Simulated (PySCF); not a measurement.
Gas-phase reaction: 2 NH3 + c-Si3H6 → SiH2(NH2)2 + Si2H6

Method: PySCF energies plus ideal-gas RRHO corrections (1 bar). † marks an energy on the PBE0/def2-TZVP geometry and frequencies. MP2 freezes the core. All species are closed-shell singlets. B3LYP is the form with VWN-RPA correlation. No R ln 2 is added for the mirror-image form of SiH2(NH2)2. c-Si3H6, SiH2(NH2)2: computed as isolated molecules; such fragments, hydroxides, amides, oligomers or adducts are transient or little studied in the gas. MP2 isn't extrapolated to the basis-set limit; its ΔH°(298 K) is -249.8 kJ in def2-SVP and -258.1 kJ in def2-TZVPP. The harmonic model lacks anharmonicity and excited electronic states, which grow with temperature; levels with a mode under 35 cm⁻¹ are left out. Internal rotation in SiH2(NH2)2, Si2H6 is treated as a harmonic vibration of one conformer, which makes the entropy rough.

ΔH° and ΔS° at 298 K: B3LYP/def2-TZVP† -252 kJ, -129 J/K; HF/def2-TZVP† -296 kJ, -129 J/K; M06-2X/def2-TZVP† -267 kJ, -129 J/K; MP2/def2-TZVPP† -258 kJ, -129 J/K.

Q: With the heat capacities included, give log10 K (1 bar) at 600, 800, 1000, 1800, 2000 K from B3LYP/def2-TZVP†, HF/def2-TZVP†, M06-2X/def2-TZVP†, MP2/def2-TZVPP†.

A: 
```csv
T (K),B3LYP/def2-TZVP†,HF/def2-TZVP†,M06-2X/def2-TZVP†,MP2/def2-TZVPP†
600,15.2,19.0,16.5,15.8
800,9.8,12.7,10.8,10.2
1000,6.6,8.9,7.4,6.9
1800,1.1,2.4,1.6,1.3
2000,0.5,1.6,0.9,0.7
```
